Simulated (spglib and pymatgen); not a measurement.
Space group P4₃2₁2 (No. 96); a = 6.7062 Å, b = 6.7062 Å, c = 18.0578 Å, α = 90.00°, β = 90.00°, γ = 90.00°

| atom | site | symmetry | x | y | z |
|---|---|---|---|---|---|
| Ba | 8b | 1 | 0.4160 | 0.1574 | 0.3860 |
| Ba | 4a | ..2 | 0.3254 | 0.3254 | 0.0000 |
| Sn | 8b | 1 | 0.3294 | 0.4144 | 0.2025 |

Problem. Generate every atomic position in the conventional cell.

Solution. 20 atoms, in fractional coordinates:

```json
[
 {"atom": "Ba", "x": "0.0840", "y": "0.6574", "z": "0.3640"},
 {"atom": "Ba", "x": "0.1574", "y": "0.4160", "z": "0.6140"},
 {"atom": "Ba", "x": "0.3426", "y": "0.9160", "z": "0.1360"},
 {"atom": "Ba", "x": "0.4160", "y": "0.1574", "z": "0.3860"},
 {"atom": "Ba", "x": "0.5840", "y": "0.8426", "z": "0.8860"},
 {"atom": "Ba", "x": "0.6574", "y": "0.0840", "z": "0.6360"},
 {"atom": "Ba", "x": "0.8426", "y": "0.5840", "z": "0.1140"},
 {"atom": "Ba", "x": "0.9160", "y": "0.3426", "z": "0.8640"},
 {"atom": "Ba", "x": "0.1746", "y": "0.8254", "z": "0.7500"},
 {"atom": "Ba", "x": "0.3254", "y": "0.3254", "z": "0.0000"},
 {"atom": "Ba", "x": "0.6746", "y": "0.6746", "z": "0.5000"},
 {"atom": "Ba", "x": "0.8254", "y": "0.1746", "z": "0.2500"},
 {"atom": "Sn", "x": "0.0856", "y": "0.8294", "z": "0.9525"},
 {"atom": "Sn", "x": "0.1706", "y": "0.9144", "z": "0.5475"},
 {"atom": "Sn", "x": "0.3294", "y": "0.4144", "z": "0.2025"},
 {"atom": "Sn", "x": "0.4144", "y": "0.3294", "z": "0.7975"},
 {"atom": "Sn", "x": "0.5856", "y": "0.6706", "z": "0.2975"},
 {"atom": "Sn", "x": "0.6706", "y": "0.5856", "z": "0.7025"},
 {"atom": "Sn", "x": "0.8294", "y": "0.0856", "z": "0.0475"},
 {"atom": "Sn", "x": "0.9144", "y": "0.1706", "z": "0.4525"}
]
```

The structure is the DFT-relaxed one (GGA, GGA+U or r2SCAN) of Materials Project entry mp-1190176. By spglib and pymatgen, symprec 0.01 Å.
